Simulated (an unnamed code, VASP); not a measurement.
# Ta2NCl2 (Ta2NCl2 MXene bilayer, AA): VASP beside the unnamed code

Aim: how closely do two programs agree when they are given the same cell, functional and k mesh? The structure shown is the start of the unnamed-code relaxation below; VASP solves that cell, so the two are compared at the walk's first step.

Calculated with the unnamed code; plane waves, with VASP 6.6.1 beside it; PBE with D3(BJ).

## Step 1: The structure

The cell holds 10 atoms: 4 Cl, 4 Ta and 2 N. Its edges and angles: a = 3.155 Å, b = 3.155 Å, c = 61.418 Å, α = 90.0°, β = 90.0°, γ = 120.0°. Vacuum lies along c.

## Step 2: unnamed code: relaxation, PBE with D3(BJ)

The unnamed code runs on its default PAW (the set named soft_2) files.

The two programs are compared at the cell with which this relaxation starts, whose forces are those of its first step.

Input file input.yaml:

```yaml
crystal:
  lattice:
    - [3.15458, 0.0, 0.0]
    - [-1.57729, 2.7319464183, 0.0]
    - [0.0, 0.0, 61.4179004546]
  atoms:
    - { symbol: Cl, position: [0.3333333333, 0.6666666667, 0.3761118473] }
    - { symbol: Ta, position: [0.6666666667, 0.3333333333, 0.4051711587], spin: 1.0 }
    - { symbol: "N", position: [0.0, 0.0, 0.4254374526] }
    - { symbol: Ta, position: [0.3333333333, 0.6666666667, 0.4457037465], spin: 1.0 }
    - { symbol: Cl, position: [0.6666666667, 0.3333333333, 0.4747630579] }
    - { symbol: Cl, position: [0.3333333333, 0.6666666667, 0.5252369421] }
    - { symbol: Ta, position: [0.6666666667, 0.3333333333, 0.5542962535], spin: -1.0 }
    - { symbol: "N", position: [0.0, 0.0, 0.5745625474] }
    - { symbol: Ta, position: [0.3333333333, 0.6666666667, 0.5948288413], spin: -1.0 }
    - { symbol: Cl, position: [0.6666666667, 0.3333333333, 0.6238881527] }
  periodic: [true, true, false]
magnetization:
  spin_polarized: true
kpoints:
  mp_grid: { grid: [12, 12, 1] }
hamiltonian:
  xc: pbe
  dispersion: d3bj
scf:
  occupations: { method: fermi_dirac, width: 0.05 }
  convergence: { dr2_threshold: 1.0e-09 }
relax:
  f_tol: 0.004
  max_steps: 90
  cell: {}
output:
  write_potential: true
  write_density: true
  volumetric_format: npy
```

On the command line:

```
> dft run input.yaml --threads 4 --pin off --max-ram 12288MiB --backend cpu --events-out ev --progress --plain --runs-dir out
```

Numbers of over 12 decimals in the logs are rounded to 6 here.

What it wrote:

```text
Warning: relax.cell: scf.convergence.dr2_threshold = 1e-9 eV is looser than the 1.57246920014e-10 eV advised for a relaxation that steers and ends on the stress (1e-10 eV for each atom of the cell: 10, times the square of relax.cell.stress_2d_tol = 0.05 N/m over 25.2 Å (the atoms' height at the walk's start and 5 Å past either face), 1.983e-2 GPa, over a crystal's default 0.05). What an SCF threshold leaves in a stress goes as its square root, and in the free energy as the threshold itself, and one threshold admits the most on a small cell: [figures from the program's tests cut] Set scf.convergence.dr2_threshold to 1.57246920014e-10 eV or tighter. [rest of the remark cut]
Engine: dft, x86_64-unknown-linux-gnu
Pseudopotentials: kind: paw
Pseudopotential: Cl, paw, valence charge 7, recommended cutoff 420 eV (normal), Cl.paw
Pseudopotential: Ta, paw, valence charge 13, recommended cutoff 420 eV (normal), Ta.paw
Pseudopotential: N, paw, valence charge 5, recommended cutoff 420 eV (normal), N.paw
Functional definition: PBE
  parameter kappa = 0.804
  parameter beta = 0.066725
  exchange = pbe_x(kappa = kappa, mu = beta*pi^2/3)
  correlation = pbe_c(beta = beta)
Crystal: 10 atoms, lattice volume = 529.308 Å³
Basis set: ecut = 420 eV, 10213 PW (Γ), exchange–correlation on 48×48×864 points (8 copies of the dense FFT grid, shifted against one another)
Bands: 57, of which v1, the nominal top of the filled ones, is band 45 counted from 1 (44 counted from 0)
Symmetry: 6 space group operations
Space group: P3m1 (ITA 156), of the structure as read, at distance tolerance 8.1e-5 Å
Magnetic group: BNS 164.87 (UNI 1317), of the structure as read, at distance tolerance 8.1e-5 Å
k-points: 19 of 144 (time reversal used)
Non-local potential: Cl, projectors of the file, l = 0: 2, l = 1: 2, l = 2: 2
Non-local potential: Ta, projectors of the file, l = 0: 3, l = 1: 2, l = 2: 2, l = 3: 1
Non-local potential: N, projectors of the file, l = 0: 2, l = 1: 2, l = 2: 1
PAW form: soft (Blöchl's): semilocal exchange-correlation on the pseudo side does not see the compensation charge
PAW one-centre angular grid: Cl, 110 points (default); XC on 64 Gauss nodes
PAW one-centre angular grid: Ta, 590 points (default); XC on 64 Gauss nodes
PAW one-centre angular grid: N, 110 points (default); XC on 64 Gauss nodes
Initial density: superposition of atomic densities (neutral atoms: chi_scale 0, normalization atom)
Starting moments: Σ|m| = 4 μB on 4 of 10 sites
Starting magnetic order: antiferromagnet; an inversion exchanges its spin sublattices: spin-degenerate at every k-point
Initial wavefunctions: pseudopotential atomic-orbital guess
Functional: x = pbe(κ = 0.804, μ = 0.219515), c = pbe(β = 0.066725)
SCF iter   1: F=—  HF=-44830.356374 eV  |F-HF|=—  |Δ(HF+E_count)|=         —  Δρ=2.58e-2 (↑2.58e-2 ↓2.58e-2)  dr2=2.60e1  dr2_m=1.97e-1  M=-0.000 μB ∫|m|=2.037 μB  β_m=0.30  ethr=3.10e-3  ⟨swp⟩=12.6  Hψ=14889  notcnv=0  defer=18
Mixer restart at iter 1: flushing history
preconditioner: auto → LDOS  [metal: Δε(μ)=0.052 eV  Ē_g=10.410 eV  σ=0.050 eV  W_gap=0.24  n_scr=38 (ndim 8)  ℏωp=12.3 eV  f_vac=0.696  D(μ)=6.78/eV (n_scr^D=28)]
spin=Collinear: LDOS preconditioning applied to the charge; magnetization (m = ρ↑ − ρ↓) channel mixes plain (no charge-response kernel on spin).
SCF iter   2: F=—  HF=-44828.502594 eV  |F-HF|=—  |Δ(HF+E_count)|=    1.85e0  Δρ=2.03e-2 (↑2.03e-2 ↓2.03e-2)  dr2=1.61e1  dr2_m=1.24e-1  M=0.000 μB ∫|m|=1.765 μB  β_m=0.65  ethr=3.10e-3  ⟨swp⟩=3.6  Hψ=3803  notcnv=0  defer=110
SCF iter   3: F=—  HF=-44825.670307 eV  |F-HF|=—  |Δ(HF+E_count)|=    2.83e0  Δρ=3.16e-3 (↑3.15e-3 ↓3.16e-3)  dr2=2.62e-1  dr2_m=7.23e-3  M=0.000 μB ∫|m|=0.790 μB  β_m=0.62  ethr=3.10e-3  ⟨swp⟩=5.8  Hψ=6301  notcnv=0  defer=109
SCF iter   4: F=—  HF=-44825.734785 eV  |F-HF|=—  |Δ(HF+E_count)|=         —  Δρ=2.08e-3 (↑2.08e-3 ↓2.08e-3)  dr2=3.35e-2  dr2_m=1.17e-2  M=0.000 μB ∫|m|=0.367 μB  β_m=0.62  ethr=2.92e-4  ⟨swp⟩=5.2  Hψ=5241  notcnv=0  defer=78
SCF iter   5: F=—  HF=-44825.744721 eV  |F-HF|=—  |Δ(HF+E_count)|=   9.94e-3  Δρ=1.12e-3 (↑1.12e-3 ↓1.12e-3)  dr2=7.95e-3  dr2_m=4.89e-3  M=-0.000 μB ∫|m|=0.240 μB  β_m=0.81  ethr=3.72e-5  ⟨swp⟩=3.9  Hψ=5299  notcnv=0  defer=78
[...]
basis re-selected at this cell: Δ(F+E_penalty+E_count) = +1.516e-4 eV, ΔP = -0.002 N/m vs the last step (what re-selecting the basis moved, of the pressure what is left beyond the Pulay correction that the steps carried, after the strain that the cell walked since its last selection, with what the two solves' SCF thresholds leave and, on support functions, any second-order correction that the steps lacked; it is no m [...]
WARN: The output density's exchange-correlation potential varies sharply where the density is thin. Do not read a vacuum level from v_tot or v_xc, or from such a field of the output density. On a cell that repeats whose density bears no net charge and no dipole along the vacuum's axis use v_es (v_loc + v_h of the components); under efield.dipole_correction with no amplitude use v_es + v_field, which holds any externa [...]
SCF converged after 4 iterations
Magnetization: 0.0000 μB (45.0000 up, 45.0000 down)
Absolute magnetization: 0.0000 μB (∫|ρ↑−ρ↓|, with the PAW one-centre terms)
Spin contamination: 0.0000 ħ² per cell (⟨S²⟩ above its minimum at these occupations)
Per-site moments (μB) at R_I (Å): [(-3.8029535294701415e-8, 1.051950), (3.054329472294297e-7, 0.915934), (2.3485456220642886e-8, 0.915606), (-1.423369055220197e-7, 0.915606), (-1.2441558006329862e-9, 1.049945), (2.316006912451478e-9, 1.049945), (1.4044141234412208e-7, 0.915606), (-1.7093278962100605e-8, 0.915606), (-3.0735832496447266e-7, 0.915934), (3.849312998320841e-8, 1.051950)]
Free energy (F): -44826.017492 eV
Harris-Foulkes:  -44826.017492 eV  (|F-HF|=5.82e-11)
Internal energy: -44825.985571 eV  (E = F + TS)
E sigma→0 (E₀):  -44826.001531 eV
Entropy (-TS):   -0.031921 eV (-3.192 meV/atom)
Fermi energy:    -3.600842 eV
--- Per-component energies (eV) ---
  E_band       = -2192.384888
  E_kinetic    = 2388.702441
  E_local      = -862378.103714  (includes V_loc(G=0)·N_el)
  E_nonlocal   = 263.767351
  E_hartree    = 429738.844314
  E_xc         = -1428.249059
  E_vxc        = -1465.372061  (∫ρ·V_xc dr)
  E_paw        = -36479.039430  (= ΣΔE_a)
  E_vpaw       = -479.071842  (= ΣTr[D̂ρ^β])
  E_aug_tail   = 0.001142  (compensation charges beyond the density's cutoff)
  E_ewald      = 423071.756350
  E_disp       = -3.664967  (pairwise vdW)
  E_smearing   = -0.031921  (= −TS)
  E_closure    = -0.000000  (closes the sum)
  Σ components = -44826.017492   (vs F -44826.017492, Δ=0.00e0)
--- Forces (eV/Å), atoms counted from 1 ---
  atom   1  Cl     0.00000000    -0.00000000    -0.00111758
  atom   2  Ta    -0.00000000    -0.00000000    -0.00055377
  atom   3  N     -0.00000000     0.00000000     0.00069147
  atom   4  Ta     0.00000000     0.00000000    -0.00017173
  atom   5  Cl    -0.00000000     0.00000000     0.00116208
  atom   6  Cl     0.00000000    -0.00000000    -0.00116277
  atom   7  Ta    -0.00000000    -0.00000000     0.00017221
  atom   8  N      0.00000000     0.00000000    -0.00069229
  atom   9  Ta     0.00000000     0.00000000     0.00055327
  atom  10  Cl     0.00000000     0.00000000     0.00111825
  max |Σ_I F_I| component: 8.56e-7 eV/Å
--- 2D stress c σ (N/m, compression-positive) ---
        0.027132       0.000000       0.000000
        0.000000       0.027132       0.000000
        0.000000       0.000000       0.000000
  P = ½ c Tr σ = 0.0271 N/m
--- Band table (eV; the first three rows and the last of 38) ---
  k-point 0 ↑: bands = [... 41 lower, -6.4201, -4.3582, -4.3582, -4.3505, -4.3505, -3.7537, -3.7118, -2.8251, ... 8 higher]
  k-point 1 ↑: bands = [... 41 lower, -6.2452, -4.7542, -4.7289, -4.1751, -4.1670, -3.5678, -3.5060, -3.0653, ... 8 higher]
  k-point 2 ↑: bands = [... 41 lower, -6.1294, -5.2303, -5.1071, -3.6413, -3.6332, -3.5674, -3.4972, -3.4514, ... 8 higher]
  k-point 18 ↓: bands = [... 41 lower, -4.3681, -3.6285, -3.6285, -3.6193, -3.6193, -3.5751, -3.4002, -1.5358, ... 8 higher]
  the weakly bound empty levels are not read free of the cell's end (no_gap_told)
--- Relaxed structure (8 steps of the walk, 8 accepted, 2 SCFs on fresh bases) ---
  F+E_penalty+E_count = -44826.01749174 eV   max|allowed force component| = 1.163e-3 eV/Å   (the final SCF, on the basis selected at the relaxed cell)
  cell:  # Å, volume = 492.7088 Å³
    - [3.043563, 0.0, 0]
    - [-1.521782, 2.635803, 0]
    - [0, 0, 61.4179004546]
  atoms:
    - { symbol: Cl, position: [0.333333, 0.666667, 0.370791] }
    - { symbol: Ta, position: [0.666667, 0.333333, 0.400882] }
    - { symbol: N, position: [-3.535739209600717e-18, 0, 0.422984] }
    - { symbol: Ta, position: [0.333333, 0.666667, 0.445064] }
    - { symbol: Cl, position: [0.666667, 0.333333, 0.475046] }
    - { symbol: Cl, position: [0.333333, 0.666667, 0.524954] }
    - { symbol: Ta, position: [0.666667, 0.333333, 0.554936] }
    - { symbol: N, position: [3.535740156977035e-18, 0, 0.577016] }
    - { symbol: Ta, position: [0.333333, 0.666667, 0.599118] }
    - { symbol: Cl, position: [0.666667, 0.333333, 0.629209] }
```

The job ended after 4.4 min (4 threads of Intel Xeon Platinum 8488C (Sapphire Rapids), shared host; peak memory 1.6 GiB).

[end of part 1 of 2]

[Lines on the potential files, build, host, timing and source positions are cut from VASP's logs without a mark.]

[Logs are printed without paths, hosts, clocks, repeated set-up lines and the standing remarks that a program may print on its own settings, such as how far it seeks lower states.]

[Hosts, paths, dates, database ids (printed as entryN), source tags and the programs' standing remarks are cut or masked in the printed files.]

[VASP runs that did not converge can be left out without a line of their own.]
